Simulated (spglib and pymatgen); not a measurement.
Simulated powder pattern, Cu Kα, λ = 1.54184 Å (kinematic, ideal powder, no thermal factors, no anomalous dispersion; the 14 strongest lines at most, above 1 %, up to 2θ = 90°):

```csv
2θ (°),I/Imax (%)
29.29,100
33.84,34
34.16,17
48.62,12
48.85,24
57.78,29
58.20,14
60.75,12
71.20,3.9
78.79,5.9
79.16,12
81.21,5.5
81.39,5.5
81.93,5.4
```

**Question.** To which candidate does the pattern belong?
A. LaNd3, I4/mmm (No. 139), a = b = 5.2595 Å, c = 10.4247 Å, α = β = γ = 90.00°
B. Pr3Nd, I4/mmm (No. 139), a = b = 5.2589 Å, c = 10.4863 Å, α = β = γ = 90.00°
C. La3Sm, I4/mmm (No. 139), a = b = 5.2791 Å, c = 10.4831 Å, α = β = γ = 90.00°
D. La3Nd, I4/mmm (No. 139), a = b = 5.2971 Å, c = 10.4981 Å, α = β = γ = 90.00°

**Answer.** D, La3Nd, I4/mmm (No. 139), a = b = 5.2971 Å, c = 10.4981 Å, α = β = γ = 90.00°

Other candidates: La3Sm, DFT-relaxed, Materials Project mp-1185147; LaNd3, DFT-relaxed, Materials Project mp-1185124; Pr3Nd, DFT-relaxed, Materials Project mp-1186724.

Coordinates from mp-1185150 of the Materials Project (computed, not measured). (spglib and pymatgen; tolerance 0.01 Å.)
